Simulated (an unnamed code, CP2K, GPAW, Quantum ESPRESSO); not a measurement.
# Code comparison for Ti₂H (P1, 6 atoms in the cell)

Self-consistent single point, at a second geometry (lattice scaled by 0.98). First geometry:

```
Ti2H
1.0
    4.22920     0.00000     0.00000
    0.00000     4.22920     0.00000
    0.00000     0.00000     4.22920
Ti H
4 2
Direct
  0.25500   0.74848   0.25423
  0.74771   0.75199   0.74684
  0.74368   0.25479   0.25198
  0.24889   0.25135   0.74758
  0.00196   0.00233   0.99603
  0.50277   0.49106   0.50333
```

Shared settings, as the unnamed code writes them: kpoints.mp_grid.grid = 5 5 5; scf.occupations.method = fermi_dirac; scf.occupations.width = 0.1 eV. Potentials and cutoffs stand in the table.

| code | model | ΔF from the first geometry (meV/atom) | pressure (GPa) | largest force (eV/Å) | cutoff |
|---|---|---|---|---|---|
| unnamed code | PBEsol, PAW files made with PBE | 0.9 | 4.15 | 0.835 | 420 eV |
| GPAW | PBEsol, GPAW PAW datasets PBEsol (made by gpaw-setup) | 4.0 | 4.56 | 0.847 | 800 eV |
| CP2K | PBEsol, GPW, DZVP-MOLOPT-SR-GTH basis, GTH-PBE potentials (GTH_POTENTIALS) | 3.6 | 4.89 | 0.837 | grid 600 Ry |
| Quantum ESPRESSO | PBEsol, PseudoDojo standard norm-conserving (PBESOL) pseudopotentials | 1.4 | 4.31 | 0.835 | 85 Ry |

Size of the force on each atom (eV/Å): Sizes of forces hide their directions.

```json
[
 {"code": "unnamed code", "Ti1": "0.519", "Ti2": "0.327", "Ti3": "0.835", "Ti4": "0.329", "H5": "0.268", "H6": "0.369"},
 {"code": "GPAW", "Ti1": "0.527", "Ti2": "0.332", "Ti3": "0.847", "Ti4": "0.334", "H5": "0.271", "H6": "0.371"},
 {"code": "CP2K", "Ti1": "0.522", "Ti2": "0.335", "Ti3": "0.837", "Ti4": "0.338", "H5": "0.267", "H6": "0.368"},
 {"code": "Quantum ESPRESSO", "Ti1": "0.520", "Ti2": "0.327", "Ti3": "0.835", "Ti4": "0.329", "H5": "0.269", "H6": "0.369"}
]
```

On the unnamed code's run: spin polarisation is off.

The spread over the programs that give each value: ΔF from the first geometry within 3.1 meV/atom; pressure within 0.74 GPa; largest force within 0.012 eV/Å.

CP2K uses small atom-centred bases, whose incompleteness enters pressures, forces and empty levels differently from a plane-wave cutoff. The unnamed code's pressure is given at a fixed set of plane waves, as the other plane-wave codes print theirs; with its correction for the finite basis it is 4.21 GPa.

The starting cell comes from a database of computed structures (which also holds hypothetical and non-ambient phases and stackings), without a prior relaxation at this level. Its atoms were displaced at random from the sites of space group no. 224. For this run, on top of that: lattice scaled by 0.98.

Keys are those of the unnamed code.
